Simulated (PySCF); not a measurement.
Donors bound to Ga(CH3)3. Isolated molecules, 0 K electronic values unless said otherwise. One relaxed conformer stands for each flexible species; it need not be the lowest. Strings in code marks are SMILES.

The LUMO from two functionals at the same geometries (PBE0-D3(BJ)/def2-SVP), both in PySCF: PBE-D3(BJ)/def2-TZVP and M06-2X/def2-TZVP. 

```csv
species,M06-2X/def2-TZVP (eV)
free Lewis acid (`[CH3][Ga]([CH3])[CH3]`),-0.02
adduct with CO,-0.65
adduct with pyridine ([Ga(CH3)3(pyridine)]),-0.99
```

Q: What does PBE-D3(BJ)/def2-TZVP give for each?

A: 
- free Lewis acid (`[CH3][Ga]([CH3])[CH3]`): -1.32
- adduct with CO: -2.78
- adduct with pyridine ([Ga(CH3)3(pyridine)]): -2.72
Over these rows, drawn at random from the members with no instability flagged (it was tested for open shells, ions and some series alone), PBE minus M06-2X: mean -1.72 eV, from -2.12 eV to -1.31 eV.
